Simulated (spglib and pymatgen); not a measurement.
Space group P4/mbm (No. 127); a = 8.024 Å, b = 8.024 Å, c = 3.893 Å, α = 90.00°, β = 90.00°, γ = 90.00°

| atom | site | symmetry | x | y | z |
|---|---|---|---|---|---|
| Ca | 4h | m.2m | 0.1737 | 0.3263 | 0.5000 |
| Pb | 2a | 4/m.. | 0.0000 | 0.0000 | 0.0000 |
| Au | 4g | m.2m | 0.3765 | 0.1235 | 0.0000 |

Task: Compute the powder pattern for Mo Kα radiation (λ = 0.71073 Å).

Result: Simulated powder pattern, Mo Kα, λ = 0.71073 Å (kinematic, ideal powder, no thermal factors, no anomalous dispersion; the 30 strongest lines at most, above 1 %, up to 2θ = 45°):

| 2θ (°) | d (Å) | I/Imax (%) | hkl |
|---|---|---|---|
| 10.16 | 4.012 | 15 | (200) |
| 10.47 | 3.893 | 72 | (001) |
| 11.37 | 3.588 | 42 | (210) |
| 14.39 | 2.837 | 14 | (220) |
| 14.61 | 2.794 | 34 | (201) |
| 15.48 | 2.638 | 100 | (211) |
| 16.10 | 2.537 | 75 | (310) |
| 17.83 | 2.293 | 9.6 | (221) |
| 18.38 | 2.225 | 25 | (320) |
| 19.25 | 2.126 | 65 | (311) |
| 21.04 | 1.947 | 23 | (002) |
| 21.20 | 1.932 | 30 | (321) |
| 23.97 | 1.711 | 13 | (212) |
| 25.19 | 1.629 | 8.0 | (421) |
| 26.10 | 1.574 | 16 | (510) |
| 26.61 | 1.544 | 38 | (312) |
| 28.07 | 1.465 | 15 | (322) |
| 28.20 | 1.459 | 33 | (511) |
| 29.02 | 1.418 | 15 | (440) |
| 29.59 | 1.392 | 14 | (521) |
| 30.93 | 1.333 | 23 | (441) |
| 31.26 | 1.319 | 11 | (422)+(610) |
| 33.76 | 1.224 | 15 | (512) |
| 33.86 | 1.220 | 11 | (213) |
| 35.83 | 1.155 | 11 | (313) |
| 36.12 | 1.146 | 15 | (442) |
| 40.91 | 1.017 | 7.4 | (731) |
| 41.58 | 1.001 | 9.7 | (513) |
| 42.92 | 0.971 | 9.8 | (801) |
| 43.57 | 0.957 | 7.7 | (443) |

Structure: Materials Project mp-20723, relaxed with DFT. Analysis: spglib and pymatgen, 0.01 Å.
